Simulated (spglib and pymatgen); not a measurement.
Simulated powder pattern, Fe Kα, λ = 1.93735 Å (kinematic, ideal powder, no thermal factors, no anomalous dispersion; the 14 strongest lines at most, above 1 %, up to 2θ = 90°):

```json
[
 {"2θ (°)": "18.53", "I/Imax (%)": "80"},
 {"2θ (°)": "27.06", "I/Imax (%)": "28"},
 {"2θ (°)": "32.39", "I/Imax (%)": "100"},
 {"2θ (°)": "42.70", "I/Imax (%)": "51"},
 {"2θ (°)": "44.14", "I/Imax (%)": "62"},
 {"2θ (°)": "50.44", "I/Imax (%)": "15"},
 {"2θ (°)": "54.60", "I/Imax (%)": "9.8"},
 {"2θ (°)": "55.80", "I/Imax (%)": "52"},
 {"2θ (°)": "57.78", "I/Imax (%)": "22"},
 {"2θ (°)": "66.02", "I/Imax (%)": "39"},
 {"2θ (°)": "67.81", "I/Imax (%)": "28"},
 {"2θ (°)": "74.10", "I/Imax (%)": "9.9"},
 {"2θ (°)": "83.54", "I/Imax (%)": "7.4"},
 {"2θ (°)": "84.53", "I/Imax (%)": "22"}
]
```

Question: Which structure gives this pattern?
(A) BaTaS3, P6₃/mmc (No. 194), a = b = 6.9458 Å, c = 5.7067 Å, α = β = 90.00°, γ = 120.00°
(B) Ba2HfS4, I4/mmm (No. 139), a = b = 4.9472 Å, c = 15.8530 Å, α = β = γ = 90.00°
(C) TaAgS3, Cmc2₁ (No. 36), a = 3.3919 Å, b = 14.3623 Å, c = 7.7856 Å, α = β = γ = 90.00°
(D) LiTaS2, P6₃/mmc (No. 194), a = b = 3.3486 Å, c = 12.8881 Å, α = β = 90.00°, γ = 120.00°

Answer: A, BaTaS3, P6₃/mmc (No. 194), a = b = 6.9458 Å, c = 5.7067 Å, α = β = 90.00°, γ = 120.00°

Other candidates: LiTaS2, DFT-relaxed, Materials Project mp-1206881; Ba2HfS4, DFT-relaxed, Materials Project mp-9321; TaAgS3, DFT-relaxed, Materials Project mp-561242.

Structure: Materials Project mp-4001, relaxed with DFT. By spglib and pymatgen, symprec 0.01 Å.
